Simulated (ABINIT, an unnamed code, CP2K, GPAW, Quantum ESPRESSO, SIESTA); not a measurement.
One structure in several programs: Sr4N3 (P1, 7 atoms in the cell)

Self-consistent single point.

```yaml
crystal:
  lattice:
    - [3.34377, -1.92437, 0.00000]
    - [3.34377, 1.92437, 0.00000]
    - [-2.59590, 0.00000, 13.07410]
  atoms:
    - { symbol: Sr, position: [0.61734, 0.62274, 0.37751] }
    - { symbol: Sr, position: [0.39313, 0.37571, 0.62451] }
    - { symbol: Sr, position: [0.87557, 0.87517, 0.16300] }
    - { symbol: Sr, position: [0.13706, 0.14905, 0.84356] }
    - { symbol: N, position: [0.22359, 0.22926, 0.24390] }
    - { symbol: N, position: [0.76720, 0.76692, 0.75113] }
    - { symbol: N, position: [0.98612, 0.98115, 0.49639] }
```

All programs got the same cell, k-point mesh and kind of occupations (in the unnamed code's words: kpoints.mp_grid.grid = 5 5 2; scf.occupations.method = gaussian; scf.occupations.width = 0.0073 Ry); potentials, basis and cutoffs are each program's usual ones.

```csv
code,model,pressure (GPa),largest force (eV/Å),k-points,cutoff
unnamed code,"PBEsol, PAW files made with PBE",-2.86,0.669,26,30.9 Ry
SIESTA,"GGA PBEsol, numerical atomic orbitals TZP, PseudoDojo PBEsol standard norm-conserving potentials (rewritten from UPF to PSML)",2.93,1.425,28,grid 300 Ry
CP2K,"PBEsol, GPW, DZVP-MOLOPT-SR-GTH basis, GTH-PBE potentials (GTH_POTENTIALS)",-1.93,0.580,26,grid 500 Ry
Quantum ESPRESSO,"PBEsol, GBRV 1.5 ultrasoft (PBESOL) pseudopotentials",-2.78,0.671,26,40 Ry
ABINIT,"PBEsol, PAW (JTH v2.0 PBE PAW, files made for PBE)",-2.86,0.671,26,26 Ha
GPAW,"PBEsol, GPAW PAW datasets PBEsol (made by gpaw-setup)",–,0.614,26,900 eV
```

Size of the force on each atom (eV/Å): Sizes of forces hide their directions.

| code | Sr1 | Sr2 | Sr3 | Sr4 | N5 | N6 | N7 |
|---|---|---|---|---|---|---|---|
| unnamed code | 0.466 | 0.533 | 0.402 | 0.669 | 0.416 | 0.601 | 0.244 |
| SIESTA | 0.456 | 0.610 | 1.425 | 0.512 | 1.273 | 0.322 | 0.468 |
| CP2K | 0.498 | 0.580 | 0.491 | 0.511 | 0.483 | 0.504 | 0.267 |
| Quantum ESPRESSO | 0.466 | 0.532 | 0.402 | 0.671 | 0.416 | 0.603 | 0.244 |
| ABINIT | 0.468 | 0.532 | 0.398 | 0.671 | 0.411 | 0.600 | 0.245 |
| GPAW | 0.467 | 0.539 | 0.426 | 0.614 | 0.438 | 0.575 | 0.253 |

A dash marks a value that a program does not give, or that is left out as unsure.

The spread over the programs that give each value: pressure within 5.79 GPa; largest force within 0.845 eV/Å.

The starting cell comes from a database of computed structures (which also holds hypothetical and non-ambient phases and stackings), without a prior relaxation at this level. Its atoms were displaced at random from the sites of space group no. 12.

Question: Why do the programs differ, and what cannot be compared?

Answer: Differences of this kind can come from the potentials, where these differ, and from what each basis and cutoff leave unconverged. The zero of total energies and Fermi levels follows the potentials and each program's conventions, so they are not compared here. SIESTA and CP2K use small atom-centred bases, whose incompleteness enters pressures, forces and empty levels differently from a plane-wave cutoff. The unnamed code's pressure is given at a fixed set of plane waves, as the other plane-wave codes print theirs; with its correction for the finite basis it is -2.76 GPa. The unnamed code's smearing width was typed in Ry to four decimals, so it matches the others to a few per cent. The pressure of GPAW is left out: its cutoff lies under the one at which its stress was checked. The programs reduce the same mesh by symmetry to different extents, which changes the work and not the result. In the pressure, SIESTA (by 5.79) lies more than 1 GPa from the median of the plane-wave programs. In the force vectors, SIESTA (by 1.235) and CP2K (by 0.214) lie more than 0.08 eV/Å from the median of the plane-wave programs.

Left out of this page: FLEUR (stopped by limits of time or memory).

The unnamed code is a first-principles code.

Keys are those of the unnamed code.
